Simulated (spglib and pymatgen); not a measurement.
Space group P6₃/mmc (No. 194); a = b = 5.0066 Å, c = 14.1196 Å, α = β = 90.00°, γ = 120.00°

| atom | site | symmetry | x | y | z |
|---|---|---|---|---|---|
| Er | 4f | 3m. | 0.3333 | 0.6667 | 0.0323 |
| Er | 2c | -6m2 | 0.3333 | 0.6667 | 0.2500 |
| Ni | 12k | .m. | 0.3308 | 0.1654 | 0.1484 |
| Ni | 2a | -3m. | 0.0000 | 0.0000 | 0.0000 |
| B | 2d | -6m2 | 0.6667 | 0.3333 | 0.2500 |
| B | 2b | -6m2 | 0.0000 | 0.0000 | 0.2500 |

In the conventional cell, repeated periodically, the Ni atom at (0.0000, 0.0000, 0.0000) of the first cell is replaced by Sc; no atom relaxes.

Q: Which space group has the crystal after this change?

A: Trigonal, point group -3m (order 12, from 24), Pearson symbol hP24. Geometry alone; nothing is said of energy. Sites in one of the equivalent settings:

Space group P-3m1 (No. 164); a = 5.0066 Å, b = 5.0066 Å, c = 14.1196 Å, α = 90.00°, β = 90.00°, γ = 120.00°

| atom | site | symmetry | x | y | z |
|---|---|---|---|---|---|
| Er | 2d | 3m. | 0.3333 | 0.6667 | 0.0323 |
| Er | 2d | 3m. | 0.3333 | 0.6667 | 0.4677 |
| Er | 2d | 3m. | 0.3333 | 0.6667 | 0.2500 |
| Ni | 6i | .m. | 0.3308 | 0.1654 | 0.1484 |
| Ni | 6i | .m. | 0.3308 | 0.1654 | 0.3516 |
| Ni | 1b | -3m. | 0.0000 | 0.0000 | 0.5000 |
| Sc | 1a | -3m. | 0.0000 | 0.0000 | 0.0000 |
| B | 2d | 3m. | 0.6667 | 0.3333 | 0.2500 |
| B | 2c | 3m. | 0.0000 | 0.0000 | 0.2500 |

Coordinates from mp-17168 of the Materials Project (computed, not measured). (spglib and pymatgen; tolerance 0.01 Å.)
